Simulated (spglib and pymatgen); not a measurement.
An unreduced description of a crystal follows.

```yaml
crystal:
  lattice:
    - [-7.73039, 0.00000, 0.00000]
    - [7.73039, -15.22048, 0.00000]
    - [-0.38788, -15.22048, 5.45712]
  atoms:
    - { symbol: K, position: [0.10633, 0.69052, 0.77347] }
    - { symbol: K, position: [0.38573, 0.22192, 0.74207] }
    - { symbol: K, position: [0.00383, 0.33482, 0.24337] }
    - { symbol: K, position: [0.64063, 0.97162, 0.74337] }
    - { symbol: K, position: [0.71663, 0.80602, 0.27217] }
    - { symbol: K, position: [0.97153, 0.55572, 0.27347] }
    - { symbol: K, position: [0.35343, 0.44282, 0.77217] }
    - { symbol: K, position: [0.25093, 0.08712, 0.24207] }
    - { symbol: O, position: [0.96993, 0.74512, 0.24187] }
    - { symbol: O, position: [0.10483, 0.26132, 0.78117] }
    - { symbol: O, position: [0.37983, 0.14332, 0.00887] }
    - { symbol: O, position: [0.17973, 0.53362, 0.42427] }
    - { symbol: O, position: [0.78913, 0.56432, 0.74187] }
    - { symbol: O, position: [0.54423, 0.80812, 0.73437] }
    - { symbol: O, position: [0.96953, 0.86442, 0.66827] }
    - { symbol: O, position: [0.05713, 0.41102, 0.92427] }
    - { symbol: O, position: [0.69733, 0.59222, 0.16827] }
    - { symbol: O, position: [0.97743, 0.63432, 0.00667] }
    - { symbol: O, position: [0.25243, 0.51632, 0.23437] }
    - { symbol: O, position: [0.81303, 0.96952, 0.28117] }
    - { symbol: O, position: [0.56813, 0.21332, 0.27367] }
    - { symbol: O, position: [0.86863, 0.63212, 0.50887] }
    - { symbol: O, position: [0.48863, 0.14552, 0.50667] }
    - { symbol: O, position: [0.38773, 0.91322, 0.34727] }
    - { symbol: O, position: [0.30013, 0.36662, 0.09127] }
    - { symbol: O, position: [0.65993, 0.18542, 0.84727] }
    - { symbol: O, position: [0.38733, 0.03252, 0.77367] }
    - { symbol: O, position: [0.17753, 0.24402, 0.59127] }
    - { symbol: Te, position: [0.86953, 0.19882, 0.76017] }
    - { symbol: Te, position: [0.61253, 0.70362, 0.75537] }
    - { symbol: Te, position: [0.48773, 0.57882, 0.25537] }
    - { symbol: Te, position: [0.47483, 0.27112, 0.30897] }
    - { symbol: Te, position: [0.88243, 0.50652, 0.70657] }
    - { symbol: Te, position: [0.74473, 0.07402, 0.26017] }
    - { symbol: Te, position: [0.10783, 0.90412, 0.80897] }
    - { symbol: Te, position: [0.24943, 0.87352, 0.20657] }
```

Question: Reduce this cell to its standard setting and name the space group.

Answer: Monoclinic, point group 2/m, Pearson symbol mP36; the primitive cell holds 36 atoms. Sites, in one of the equivalent choices of origin:

Space group P2₁/c (No. 14); a = 7.7304 Å, b = 15.2205 Å, c = 5.4709 Å, α = 90.00°, β = 94.07°, γ = 90.00°

| atom | site | symmetry | x | y | z |
|---|---|---|---|---|---|
| K | 4e | 1 | 0.6260 | 0.0674 | 0.2343 |
| K | 4e | 1 | 0.1208 | 0.8184 | 0.2356 |
| Te | 4e | 1 | 0.4139 | 0.3165 | 0.1988 |
| Te | 4e | 1 | 0.1191 | 0.0624 | 0.2524 |
| O | 4e | 1 | 0.0537 | 0.6459 | 0.2266 |
| O | 4e | 1 | 0.3153 | 0.1361 | 0.3395 |
| O | 4e | 1 | 0.1437 | 0.4387 | 0.4165 |
| O | 4e | 1 | 0.5533 | 0.2444 | 0.0011 |
| O | 4e | 1 | 0.5650 | 0.4096 | 0.2341 |

Coordinates from mp-29129 of the Materials Project (computed, not measured). Worked out with spglib and pymatgen to 0.01 Å.
